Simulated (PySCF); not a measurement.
Gas-phase reaction: B + H₂BNH₂ + N = 2 HBNH

Method: PySCF energies plus ideal-gas RRHO corrections (1 bar). † marks an energy on the PBE0/def2-TZVP geometry and frequencies. MP2 and CCSD(T) freeze the core. Open shells (unrestricted): B (multiplicity 2, electronic degeneracy 6), N (multiplicity 4); the rest are closed-shell singlets. Spin-orbit splitting is ignored; it lowers the true energy and changes the entropy of B. B3LYP is the form with VWN-RPA correlation. H₂BNH₂, HBNH: computed as isolated molecules; such fragments, hydroxides, amides, oligomers or adducts are transient or little studied in the gas. MP2 isn't extrapolated to the basis-set limit; its ΔH°(298 K) is -861.5 kJ in def2-SVP and -877.8 kJ in def2-TZVPP. CCSD(T) isn't extrapolated to the basis-set limit; its ΔH°(298 K) is -802.3 kJ in def2-SVP and -813.2 kJ in def2-TZVPP. The harmonic model lacks anharmonicity and excited electronic states, which grow with temperature; levels with a mode under 35 cm⁻¹ are left out.

ΔH° and ΔS° at 298 K: B3LYP/def2-TZVP† -878 kJ, -115 J/K; CCSD(T)/def2-TZVPP† -813 kJ, -115 J/K; MP2/def2-SVP† -861 kJ, -115 J/K.

Task: With the heat capacities included, give log10 K (1 bar) at 600, 800, 1000, 1800, 2000 K from B3LYP/def2-TZVP†, CCSD(T)/def2-TZVPP†, MP2/def2-SVP†.

Result: 
```tsv
T (K)	B3LYP/def2-TZVP†	CCSD(T)/def2-TZVPP†	MP2/def2-SVP†
600	70.4	64.8	69.0
800	51.4	47.2	50.3
1000	39.9	36.6	39.1
1800	19.6	17.7	19.1
2000	17.0	15.3	16.6
```
